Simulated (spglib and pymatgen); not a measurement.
Simulated powder pattern, Fe Kα, λ = 1.93735 Å (kinematic, ideal powder, no thermal factors, no anomalous dispersion; the 14 strongest lines at most, above 1 %, up to 2θ = 90°):

```
2θ (°)  I/Imax (%)
------  ----------
25.03          100
25.35           48
25.81           46
26.89           84
36.49           39
37.63           18
43.31           24
43.61           12
45.04           22
46.17           20
46.19           20
46.76           20
51.37           15
55.41           12
```

Problem. Which structure gives this pattern?
A. Cs, C2/m (No. 12), a = 6.0380 Å, b = 8.6763 Å, c = 5.1101 Å, α = γ = 90.00°, β = 120.26°
B. Cs, Im-3m (No. 229), a = b = c = 6.2569 Å, α = β = γ = 90.00°
C. Cs, Fm-3m (No. 225), a = b = c = 7.8967 Å, α = β = γ = 90.00°
D. Cs, P6₃/mmc (No. 194), a = b = 5.5663 Å, c = 9.2585 Å, α = β = 90.00°, γ = 120.00°

Solution. A, Cs, C2/m (No. 12), a = 6.0380 Å, b = 8.6763 Å, c = 5.1101 Å, α = γ = 90.00°, β = 120.26°

Other candidates: Cs, DFT-relaxed, Materials Project mp-1; Cs, DFT-relaxed, Materials Project mp-1055940; Cs, DFT-relaxed, Materials Project mp-11832.

Structure: Materials Project mp-1096915, relaxed with DFT. By spglib and pymatgen, symprec 0.01 Å.
